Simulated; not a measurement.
Input (B3LYP-D3(BJ)/def2-TZVP):

Input for the program:
```yaml
crystal:
  periodic: [false, false, false]
  atoms:
    - {symbol: Pb, position_ang: [0.07388208, -0.01002004, 0.75747032]}
    - {symbol: F, position_ang: [1.03698181, 1.79329582, -0.39237227]}
    - {symbol: F, position_ang: [-1.05555379, -1.74334129, -0.34791686]}
basis:
  gaussian:
    orbitals: def2-TZVP
hamiltonian:
  xc: b3lyp
  dispersion: d3bj
total_charge: -1
magnetization: {spin_polarized: true, initial_magnetization: 1}
relax: {f_tol: 0.002, max_steps: 150}
```

End of the output:

```
relax step   2: F+E_penalty+E_count = -10689.64569180 eV  Δ(F+E_penalty+E_count) = -2.371e-1 eV  max|allowed force component| = 7.148e-1 eV/Å  Δτ_max = 0.1946 Å  (39 SCF iters, accepted)
these checks for a lower state are left out or cut short: starts, cluster_reference, orbital_swaps, neighbouring_geometries, increment
integrals: 0.03 GiB planned
742 factors; their error is unknown
mean field: 0.42 GiB planned
mean field -10689.69573328 eV, -392.8390724620 hartree, gradient 2.4e-5 eV, S^2 0.751549; 0 other end points of the search recorded, 0 dependent functions left out
the calculation of the forces begins
reference -10689.69594911 eV, -392.8390803936 hartree; 21, 20 occupied and 91, 92 virtual orbitals, 742 factors
relax step   3: F+E_penalty+E_count = -10689.75530240 eV  Δ(F+E_penalty+E_count) = -1.096e-1 eV  max|allowed force component| = 4.946e-1 eV/Å  Δτ_max = 0.1924 Å  (37 SCF iters, accepted)
these checks for a lower state are left out or cut short: starts, cluster_reference, orbital_swaps, neighbouring_geometries, increment
integrals: 0.03 GiB planned
742 factors; their error is unknown
mean field: 0.42 GiB planned
mean field -10689.71210914 eV, -392.8396742637 hartree, gradient 2.0e-5 eV, S^2 0.751558; 0 other end points of the search recorded, 0 dependent functions left out
the calculation of the forces begins
reference -10689.71232237 eV, -392.8396820997 hartree; 21, 20 occupied and 91, 92 virtual orbitals, 742 factors
relax step   4: F+E_penalty+E_count = -10689.77245414 eV  Δ(F+E_penalty+E_count) = -1.715e-2 eV  max|allowed force component| = 7.340e-2 eV/Å  Δτ_max = 0.0909 Å  (33 SCF iters, accepted)
these checks for a lower state are left out or cut short: starts, cluster_reference, orbital_swaps, neighbouring_geometries, increment
integrals: 0.03 GiB planned
742 factors; their error is unknown
mean field: 0.42 GiB planned
mean field -10689.71436640 eV, -392.8397572167 hartree, gradient 1.6e-5 eV, S^2 0.751558; 0 other end points of the search recorded, 0 dependent functions left out
the calculation of the forces begins
reference -10689.71458035 eV, -392.8397650792 hartree; 21, 20 occupied and 91, 92 virtual orbitals, 742 factors
relax step   5: F+E_penalty+E_count = -10689.77446147 eV  Δ(F+E_penalty+E_count) = -2.007e-3 eV  max|allowed force component| = 1.554e-2 eV/Å  Δτ_max = 0.0317 Å  (33 SCF iters, accepted)
these checks for a lower state are left out or cut short: starts, cluster_reference, orbital_swaps, neighbouring_geometries, increment
integrals: 0.03 GiB planned
742 factors; their error is unknown
mean field: 0.42 GiB planned
mean field -10689.71436884 eV, -392.8397573061 hartree, gradient 5.6e-5 eV, S^2 0.751559; 0 other end points of the search recorded, 0 dependent functions left out
the calculation of the forces begins
reference -10689.71458276 eV, -392.8397651678 hartree; 21, 20 occupied and 91, 92 virtual orbitals, 742 factors
relax step   6: F+E_penalty+E_count = -10689.77447362 eV  Δ(F+E_penalty+E_count) = -1.215e-5 eV  max|allowed force component| = 4.251e-4 eV/Å  Δτ_max = 0.0010 Å  (24 SCF iters, accepted)
integrals: 0.03 GiB planned
742 factors; their error is unknown
mean field: 0.42 GiB planned
mean field evaluation 64: about -10689.7144 eV, gradient 5.6e-5 eV
mean field -10689.71436884 eV, -392.8397573061 hartree, gradient 5.6e-5 eV, S^2 0.751559; 1 other end points of the search recorded, 0 dependent functions left out
the calculation of the forces begins
reference -10689.71458276 eV, -392.8397651678 hartree; 21, 20 occupied and 91, 92 virtual orbitals, 742 factors
Total energy: -10689.77468754 eV, -392.8419739777 hartree
Atom 0 at     0.087619    -0.015827     0.943888 Å, force    -0.000031     0.000015    -0.000425 eV/Å
Atom 1 at     0.814815     1.432320    -0.481010 Å, force    -0.000123    -0.000242     0.000216 eV/Å
Atom 2 at    -0.847124    -1.376558    -0.445697 Å, force     0.000154     0.000227     0.000209 eV/Å
Dipole moment:     0.071380    -0.030065     0.967962 e Å
```
